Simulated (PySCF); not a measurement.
Gas-phase reaction: 3 GaCl + F₂ = GaCl₃ + 2 GaF

Energies from PySCF, thermal terms from the rigid-rotor harmonic-oscillator model, ideal gas at 1 bar. † marks an energy on the PBE0/def2-TZVP geometry and frequencies; other levels use their own. CCSD(T) freezes the core. 6-31G* has spherical d functions here. All species are closed-shell singlets. B3LYP is the form with VWN-RPA correlation. Ga: all electrons, no relativistic terms. CCSD(T) isn't extrapolated to the basis-set limit; its ΔH°(298 K) is -712.4 kJ in def2-SVP and -713.5 kJ in def2-TZVPP. The harmonic model lacks anharmonicity and excited electronic states, which grow with temperature; levels with a mode under 35 cm⁻¹ are left out.

ΔH° and ΔS° at 298 K: B3LYP/6-31G* -626 kJ, -142 J/K; CCSD(T)/def2-TZVPP† -713 kJ, -141 J/K; HF/6-31G* -705 kJ, -145 J/K.

Question: With the heat capacities included, give log10 K (1 bar) at 600, 800, 1600, 1800, 2500 K from B3LYP/6-31G*, CCSD(T)/def2-TZVPP†, HF/6-31G*.

Answer: 
```
T (K)  B3LYP/6-31G*  CCSD(T)/def2-TZVPP†  HF/6-31G*
-----  ------------  -------------------  ---------
600            47.1                 54.8       53.9
800            33.6                 39.3       38.6
1600           13.3                 16.3       15.8
1800           11.1                 13.7       13.3
2500            6.1                  8.0        7.7
```
